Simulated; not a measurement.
dysprosium atom (Dy), quintet (core potentials on Dy). Base run: the program with CAM-B3LYP/def2-SV(P).

Here is a job for the program.
Input for the program:
```yaml
crystal:
  periodic: [false, false, false]
  atoms:
    - {symbol: Dy, position_ang: [0.00000000, 0.00000000, 0.00000000]}
basis:
  gaussian:
    orbitals: def2-SV_P_.json
hamiltonian:
  xc: cam_b3lyp
magnetization: {spin_polarized: true, initial_magnetization: 4}
```
The basis file holds def2-SV(P) in the JSON format of the Basis Set Exchange.

Each row names what was changed in the base input (with any setting that the change needs).

```tsv
change	ΔE vs base (mEh)
base	0.000
point_charge = charge:0.5 position_ang:-0.1694, 0.2727, -2.9828	-12.296
final_grid = 10, 20, 41	0.000
accuracy = high	0.000
final_grid = 6, 12, 29	0.000
final_grid = 14, 28, 59	0.000
point_charge = charge:-1.0 position_ang:1.4558, 2.2397, -1.3655	-53.648
forces = on	0.000
final_grid = 4, 8, 17	-0.080
nuclear_model = gaussian	0.000
fitting.mean_field = def2-universal-JKFIT	0.001
```
